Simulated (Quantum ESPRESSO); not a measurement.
LiYSe2 has the trigonal space group R-3m, hexagonal axes (No. 166), Pearson symbol hR4. Cell: a = b = 4.013 Å, c = 19.136 Å, α = β = 90.00°, γ = 120.00°. Li on 3b is surrounded by 6 Se at 2.793 Å (octahedral). Se on 6c is coordinated by 3 Li at 2.793 Å and 3 Y at 2.832 Å (octahedral). Y on 3a sees 6 Se at 2.832 Å (octahedral). (Neighbours: up to the widest gap in distance over summed covalent radii, below 1.35, at either atom; cation-cation contacts left out.)
(The calculation used a cell of 4 atoms; values per cell refer to that cell.)

Cell and atoms were relaxed with PBEsol from Materials Project entry mp-15794, within its symmetry.

**Question.** What does PBE (stringent potentials; Quantum ESPRESSO, PseudoDojo norm-conserving, 104 Ry, without SOC) give for the electronic structure near the Fermi level?

**Answer.** The PBE gap is indirect, 1.42 eV, from Γ to F; the smallest direct gap is 2.64 eV. Spin-orbit splittings are left out.

The structure is a Materials Project entry; no match was found in the copy of COD used, and its stability was not checked.
